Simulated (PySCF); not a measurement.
Gas-phase reaction: 2 InCl + C₂Cl₄ = 2 InCl₂ + 2 CCl

Method: PySCF energies plus ideal-gas RRHO corrections (1 bar). † marks an energy on the PBE0/def2-TZVP geometry and frequencies; other levels use their own. CCSD(T) freezes the core. Open shells (unrestricted): InCl₂ (multiplicity 2), CCl (multiplicity 2); the rest are closed-shell singlets. Spin-orbit splitting is ignored; it lowers the true energy and changes the entropy of CCl. In: scalar-relativistic def2 core potential, no spin-orbit coupling. InCl₂: computed as isolated molecules; such fragments, hydroxides, amides, oligomers or adducts are transient or little studied in the gas. CCSD(T) isn't extrapolated to the basis-set limit.

ωB97M-V/def2-TZVP† gives ΔH°(298 K) = 763 kJ.

**Question.** What do PBE0/def2-SVP†, PBE/def2-SVP, CCSD(T)/def2-SVP† give?

**Answer.** PBE0/def2-SVP†: 794 kJ; PBE/def2-SVP: 809 kJ; CCSD(T)/def2-SVP†: 742 kJ. For scale, ΔH°(298 K) is 763 kJ at this level, 756 kJ at ωB97X-V/def2-TZVP†, and runs from 474 to 935 kJ over the 18 levels computed.
